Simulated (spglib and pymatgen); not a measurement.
# TlBi₂ structure problem

This cell was written in a non-standard basis with a shifted origin.

```cif
data_Bi2Tl
_chemical_formula_sum 'Bi2 Tl1'
_space_group_name_H-M_alt 'P 1'
_space_group_IT_number 1
_cell_length_a 10.45390
_cell_length_b 5.70866
_cell_length_c 9.88769
_cell_angle_alpha 150.000
_cell_angle_beta 161.056
_cell_angle_gamma 35.003
loop_
_space_group_symop_operation_xyz
  'x, y, z'
loop_
_atom_site_label
_atom_site_type_symbol
_atom_site_fract_x
_atom_site_fract_y
_atom_site_fract_z
_atom_site_occupancy
Bi1 Bi 0.74858 0.39990 0.92734 1
Bi2 Bi 0.74858 0.39990 0.26067 1
Tl1 Tl 0.24858 0.39990 0.09400 1
```

### Question
Determine the space group and list the independent atoms.

### Answer
Hexagonal, point group 6/mmm, Pearson symbol hP3; the primitive cell holds 3 atoms. Sites, in one of the equivalent choices of origin:

Space group P6/mmm (No. 191); a = b = 5.709 Å, c = 3.394 Å, α = β = 90.00°, γ = 120.00°

```csv
atom,site,symmetry,x,y,z
Tl,1a,6/mmm,0.0000,0.0000,0.0000
Bi,2d,-6m2,0.3333,0.6667,0.5000
```

The structure is the DFT-relaxed one (GGA, GGA+U or r2SCAN) of Materials Project entry mp-30469. (spglib and pymatgen; tolerance 0.01 Å.)
